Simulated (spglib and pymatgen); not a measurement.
```cif
data_Ca8Ge4O16
_chemical_formula_sum 'Ca8 Ge4 O16'
_space_group_name_H-M_alt 'Pnma'
_space_group_IT_number 62
_space_group_name_Hall '-P 2ac 2n'
_cell_length_a 11.41129
_cell_length_b 6.79146
_cell_length_c 5.25044
_cell_angle_alpha 90.000
_cell_angle_beta 90.000
_cell_angle_gamma 90.000
loop_
_atom_site_label
_atom_site_type_symbol
_atom_site_symmetry_multiplicity
_atom_site_Wyckoff_symbol
_atom_site_fract_x
_atom_site_fract_y
_atom_site_fract_z
_atom_site_occupancy
Ca1 Ca 4 c 0.22053 0.25000 0.50740 1
Ca2 Ca 4 a 0.00000 0.00000 0.00000 1
Ge1 Ge 4 c 0.40398 0.25000 0.06956 1
O1 O 4 c 0.04621 0.25000 0.28758 1
O2 O 8 d 0.33635 0.04368 0.21611 1
O3 O 4 c 0.09284 0.75000 0.23654 1
```

**Question.** How many optical modes are there at Γ, of which symmetry, and which show in IR and Raman spectra?

**Answer.** Point group mmm, 28 atoms in the primitive cell, 84 modes. Γ = 11Ag + 7B1g + 11B2g + 7B3g + 10Au + 14B1u + 10B2u + 14B3u. Acoustic: B1u + B2u + B3u. IR active: 13B1u + 9B2u + 13B3u. Raman active: 11Ag + 7B1g + 11B2g + 7B3g. Silent: 10Au. (Labels as in phonopy's character tables, standard setting.)

Coordinates from mp-560647 of the Materials Project (computed, not measured). Worked out with spglib and pymatgen to 0.01 Å.
